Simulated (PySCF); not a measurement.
Gas-phase reaction: 3 NH3 + C3H6 (propylene) ⇌ 3 CH3NH2

Computed with PySCF (xtb for GFN2) and rigid-rotor harmonic-oscillator thermochemistry at 1 bar. † marks an energy on the PBE0/def2-TZVP geometry and frequencies; other levels use their own. MP2 and CCSD(T) freeze the core. 6-31G* has spherical d functions here. All species are closed-shell singlets. B3LYP is the form with VWN-RPA correlation. MP2 isn't extrapolated to the basis-set limit; its ΔH°(298 K) is 20.7 kJ in def2-SVP and 50.2 kJ in def2-TZVPP. CCSD(T) isn't extrapolated to the basis-set limit; its ΔH°(298 K) is 21.1 kJ in def2-SVP and 49.8 kJ in def2-TZVPP. The harmonic model lacks anharmonicity and excited electronic states, which grow with temperature; levels with a mode under 35 cm⁻¹ are left out. Internal rotation in C3H6 (propylene), CH3NH2 is treated as a harmonic vibration of one conformer, which makes the entropy rough.

| level | ΔE electronic, kJ | ΔH°(298 K), kJ | ΔS°(298 K), J/K | ΔG°(1600 K), kJ |
|---|---|---|---|---|
| B3LYP/def2-TZVP† | 29 | 45 | -121 | 246 |
| BLYP/def2-TZVP† | 41 | 57 | -121 | 258 |
| CCSD(T)/def2-TZVPP† | 34 | 50 | -121 | 251 |
| GFN2-xTB | -106 | -93 | -125 | 115 |
| HF/6-31G* | -14 | 4 | -122 | 209 |
| HF/def2-TZVP† | 26 | 42 | -121 | 242 |
| MP2/def2-TZVPP† | 34 | 50 | -121 | 251 |
| PBE/def2-SVP | -16 | -1 | -123 | 202 |
| PBE0/def2-TZVP | 10 | 26 | -121 | 227 |
| ωB97M-V/def2-TZVP† | 22 | 38 | -121 | 238 |
ΔH° is lowest at GFN2-xTB and highest at BLYP/def2-TZVP†. No reference value is set beside these.
